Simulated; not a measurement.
Output of an unnamed-code run (abridged):

```
WARN dft: RAYON_NUM_THREADS=1 ignored (pool sized by the plan → 1); use --threads N
Pseudopotentials: kind: paw
Pseudopotential: Ni, paw, valence charge 18
Pseudopotential: Zn, paw, valence charge 12
Crystal: 4 atoms, lattice volume = 45.014 Å³
Basis set: ecut = 420.4159175005146 eV, 869 PW (Γ)
Bands: 44, of which v1, the nominal top of the filled ones, is band 33 counted from 1 (32 counted from 0)
Symmetry: 1 space group operations
Space group: P1 (ITA 1), of the structure as read, at distance tolerance 3.6e-5 Å
Magnetic group: BNS 1.1 (UNI 1), of the structure as read, at distance tolerance 3.6e-5 Å
k-points: 148 of 288 (time reversal used)
PAW frozen core: Ni, regenerated for the run's functional, and the local potential with it
PAW frozen core: Zn, regenerated for the run's functional, and the local potential with it
Initial density: superposition of atomic densities (chi_scale 0.1, normalization cell)
Starting moments: Σ|m| = 6 μB on 3 of 4 sites
Initial wavefunctions: pseudopotential atomic-orbital guess
Eigensolver: davidson
Functional: x = slater, c = lda
SCF iter   1: F=—  HF=-20564.361187 eV  |F-HF|=—  |Δ(HF+E_count)|=         —  Δρ=1.67e-1 (↑1.67e-1 ↓1.19e-1)  dr2=2.83e0  dr2_m=7.86e0  M=2.232 μB ∫|m|=2.382 μB  β_m=0.30  ethr=3.10e-3  ⟨swp⟩=6.8  Hψ=47249  notcnv=0  defer=18
Mixer restart at iter 1: flushing history
all-band conjugate gradients solve this SCF's bands
preconditioner: auto → Kerker (q_TF=auto, 2.908 Å⁻¹)
spin=Collinear: Kerker preconditioning applied to the charge; magnetization (m = ρ↑ − ρ↓) channel mixes plain (no charge-response kernel on spin).
SCF iter   2: F=—  HF=-20564.164504 eV  |F-HF|=—  |Δ(HF+E_count)|=   1.97e-1  Δρ=1.28e-1 (↑1.03e-1 ↓1.28e-1)  dr2=1.14e0  dr2_m=5.38e0  M=1.840 μB ∫|m|=1.985 μB  β_m=0.65  ethr=3.10e-3  ⟨swp⟩=2.1  Hψ=23167  notcnv=0  defer=1106
   [... lines left out ...]
SCF iter  18: F=—  HF=-20566.635337 eV  |F-HF|=—  |Δ(HF+E_count)|=   4.89e-8  S|Δr|=    0.00e0  Δρ=7.08e-5 (↑6.95e-5 ↓7.08e-5)  dr2=6.55e-6  dr2_m=3.90e-8  M=0.689 μB ∫|m|=0.770 μB  β_m=0.56  ethr=2.01e-9  ⟨swp⟩=2.0  Hψ=19387  notcnv=0  defer=1156
SCF iter  19: F=—  HF=-20566.635336 eV  |F-HF|=—  |Δ(HF+E_count)|=   2.95e-7  S|Δr|=    0.00e0  Δρ=3.15e-5 (↑3.15e-5 ↓2.76e-5)  dr2=1.12e-6  dr2_m=8.30e-9  M=0.689 μB ∫|m|=0.770 μB  β_m=0.68  ethr=2.01e-9  ⟨swp⟩=1.1  Hψ=12060  notcnv=0  defer=1156
SCF iter  20: F=—  HF=-20566.635336 eV  |F-HF|=—  |Δ(HF+E_count)|=   7.24e-8  S|Δr|=    0.00e0  Δρ=9.39e-6 (↑9.39e-6 ↓5.59e-6)  dr2=5.94e-8  dr2_m=3.38e-9  M=0.689 μB ∫|m|=0.770 μB  β_m=0.59  ethr=1.52e-10  ⟨swp⟩=9.2  Hψ=65087  notcnv=0
SCF iter  21: F=-20566.635336 eV  HF=-20566.635336 eV  |F-HF|=4.25e-9  |Δ(HF+E_count)|=   1.05e-8  S|Δr|=    0.00e0  Δρ=2.96e-6 (↑2.94e-6 ↓2.96e-6)  dr2=6.22e-9  dr2_m=1.16e-9  M=0.689 μB ∫|m|=0.770 μB  ethr=9.00e-11  ⟨swp⟩=4.0  Hψ=38038  notcnv=0
SCF 1 converged in 21 iterations: F = -20566.635336 eV  dr2 = 6.22e-9
Stability not checked (fill_not_monotonic)
SCF converged after 21 iterations
Magnetization: 0.6889 μB (33.3445 up, 32.6555 down)
Absolute magnetization: 0.7710 μB (∫|ρ↑−ρ↓|, with the PAW one-centre terms)
Spin contamination: 0.0033 ħ² per cell (⟨S²⟩ above its minimum at these occupations)
Per-site moments (μB) at R_I (Å): [(0.23989281167011023, 0.968995907551994), (0.24299240151885834, 0.9723702307855359), (0.243834968212676, 0.9723702307855359), (-0.00684729112408963, 0.968995907551994)]
Free energy (F): -20566.635336 eV
Harris-Foulkes:  -20566.635336 eV  (|F-HF|=4.25e-9)
Internal energy: -20566.640798 eV  (E = F + TS)
E sigma→0 (E₀):  -20566.637157 eV
Entropy (-TS):   0.005461 eV (1.365 meV/atom)
Fermi energy:    16.325532 eV
--- Per-component energies (eV) ---
  E_band       = -806.752671
  E_kinetic    = 985.882899
  E_local      = -12101.631086  (includes V_loc(G=0)·N_el)
  E_nonlocal   = 2535.208608
  E_hartree    = 5068.546183
  E_xc         = -390.819611
  E_vxc        = -383.890457  (∫ρ·V_xc dr)
  E_paw        = -6447.701938  (= ΣΔE_a)
  E_vpaw       = -1979.425444  (= ΣTr[D̂ρ^β])
  E_aug_tail   = 0.000730  (compensation charges beyond the density's cutoff)
  E_ewald      = -10218.986085
  E_core_change = 2.859503  (= ΣΔE_core)
  E_smearing   = 0.005461  (= −TS)
  E_closure    = -0.000000  (closes the sum)
  Σ components = -20566.635336   (vs F -20566.635336, Δ=0.00e0)
--- Forces (eV/Å), atoms counted from 1 ---
  atom   1  Ni     0.25187608    -0.45854222    -0.04450957
  atom   2  Ni     0.48603741    -0.16213766    -0.05766017
  atom   3  Ni    -0.47584295     0.01229921     0.14777575
  atom   4  Zn    -0.26207223     0.60838371    -0.04560655
  max |Σ_I F_I| component: 3.04e-6 eV/Å
--- Stress (GPa, compression-positive) ---
       -7.719254      -0.490739      -0.341179
       -0.490739      -7.725137      -0.004206
       -0.341179      -0.004206     -19.764360
  P = ⅓ Tr σ = -11.7363 GPa (-117.363 kbar)
  The stress holds the Pulay correction. Without it, at fixed plane waves, as pw.x and ABINIT print it: P = -11.8370 GPa
--- Band table (eV; the first three rows and the last of 296) ---
  k-point 0 ↑: bands = ["-85.8855", "-85.8630", "-85.8425", "-46.7970", "-46.7798", "-46.7395", "-46.7329", "-46.7003", "-46.6453", "-46.6357", "-46.6157", "-46.5941", "6.6665", "9.0401", "9.0841", "9.1777", "9.3486", "9.3647", "12.7009", "12.8000", [...]
  k-point 1 ↑: bands = ["-85.8833", "-85.8629", "-85.8448", "-46.8018", "-46.7597", "-46.7409", "-46.7289", "-46.6977", "-46.6565", "-46.6440", "-46.6161", "-46.5967", "7.0860", "9.1196", "9.1400", "9.2172", "9.3118", "9.3619", "12.8641", "12.8827", [...]
  k-point 2 ↑: bands = ["-85.8780", "-85.8623", "-85.8505", "-46.8129", "-46.7483", "-46.7327", "-46.7156", "-46.6940", "-46.6821", "-46.6414", "-46.6155", "-46.6045", "8.2460", "9.1877", "9.1990", "9.3210", "9.3444", "9.3513", "12.4929", "13.3545", [...]
  k-point 147 ↓: bands = ["-85.5882", "-85.5867", "-85.5534", "-46.5179", "-46.5082", "-46.4466", "-46.4373", "-46.3958", "-46.3707", "-46.3644", "-46.3502", "-46.3464", "8.4710", "8.9165", "9.2152", "9.2720", "9.2957", "9.6369", "9.7019", [...]
```

The structure:

```xyz
4
Lattice="-1.7159 1.7159 3.8221 1.7159 -1.7159 3.8221 1.7159 1.7159 -3.8221" Properties=species:S:1:pos:R:3 pbc="T T T"
Ni    -0.0184     0.0211     3.8277
Ni    -0.0419     1.7392     1.9288
Ni     1.7591     0.0089     1.8846
Zn     0.0172    -0.0533     0.0031
```
Moments meant for the start (each program seeds them in its own way; μB, in the order of the atoms Ni Ni Ni Zn): 2.0 2.0 2.0 0.0.

Question: Reconstruct the input of this run.

Answer: Other spellings and defaults could give the same log, and not every line can be read from it. The input that was run (DFT, LDA (PW92), plane waves, default PAW files made with PBE):

Input for the unnamed code:
```yaml
# ZnNi3
crystal:
  lattice:
    - [-1.71591100, 1.71591100, 3.82209600]
    - [1.71591100, -1.71591100, 3.82209600]
    - [1.71591100, 1.71591100, -3.82209600]
  atoms:
    - { symbol: Ni, position: [0.50689200, 0.49537200, 0.00080100], spin: 2.0 }
    - { symbol: Ni, position: [0.75910400, 0.24011000, 0.49456000], spin: 2.0 }
    - { symbol: Ni, position: [0.24911600, 0.75911200, 0.51515500], spin: 2.0 }
    - { symbol: Zn, position: [-0.01511200, 0.00540600, -0.01051600] }
basis:
  ecutwfc: 30.9 Ry
kpoints:
  mp_grid: { grid: [6, 6, 8] }
hamiltonian:
  xc: lda
  pseudopotentials: { kind: paw }
magnetization:
  spin_polarized: true
scf:
  occupations: { method: cold, width: 0.0073 Ry }
output:
  forces: true
  eigenvalues: true
  stress: true
```

The starting cell was generated: these elements placed on a structure prototype, without a prior relaxation; it need not be a known phase or ordering of this composition. Its atoms were displaced at random. The moments shrank to a small part of their start, a low-spin state that need not be the lowest. With a pressure of about -12 GPa the cell is away from its equilibrium volume at this level. The unnamed code's pressure includes its estimate of the finite-basis (Pulay) stress.

The unnamed code is a first-principles code.
